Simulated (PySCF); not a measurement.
Gas-phase reaction: 2 SnHCl3 ⇌ SnCl2 + 2 H + SnCl4

Energies from PySCF (xtb for GFN2), thermal terms from the rigid-rotor harmonic-oscillator model, ideal gas at 1 bar. † marks an energy on the PBE0/def2-TZVP geometry and frequencies; other levels use their own. MP2 and CCSD(T) freeze the core. Open shells (unrestricted): H (multiplicity 2); the rest are closed-shell singlets. GFN2 has no spin-polarisation term. B3LYP is the form with VWN-RPA correlation. Sn: scalar-relativistic def2 core potential, no spin-orbit coupling. SnHCl3: computed as isolated molecules; such fragments, hydroxides, amides, oligomers or adducts are transient or little studied in the gas. MP2 isn't extrapolated to the basis-set limit; its ΔH°(298 K) is 389.1 kJ in def2-SVP and 386.3 kJ in def2-TZVPP. CCSD(T) isn't extrapolated to the basis-set limit; its ΔH°(298 K) is 405.1 kJ in def2-SVP and 419.3 kJ in def2-TZVPP. The harmonic model lacks anharmonicity and excited electronic states, which grow with temperature; levels with a mode under 35 cm⁻¹ are left out. Soft modes under 120 cm⁻¹ make the harmonic entropy rough for SnHCl3, SnCl2, SnCl4.

```csv
level,"ΔE electronic, kJ","ΔH°(298 K), kJ","ΔS°(298 K), J/K","ΔG°(1800 K), kJ"
B3LYP/def2-TZVP†,419,392,212,-7
CCSD(T)/def2-SVP†,432,405,212,5
GFN2-xTB,368,351,207,-30
HF/def2-TZVP†,351,324,212,-76
MP2/def2-TZVPP†,413,386,212,-14
PBE/def2-SVP,400,375,212,-23
PBE0/def2-QZVP†,424,397,212,-2
r2SCAN/def2-TZVP†,432,405,212,5
ωB97M-V/def2-TZVP†,442,416,212,16
ωB97X-V/def2-TZVP†,450,423,212,23
```
ΔH° is lowest at HF/def2-TZVP† and highest at ωB97X-V/def2-TZVP†. No reference value is set beside these.
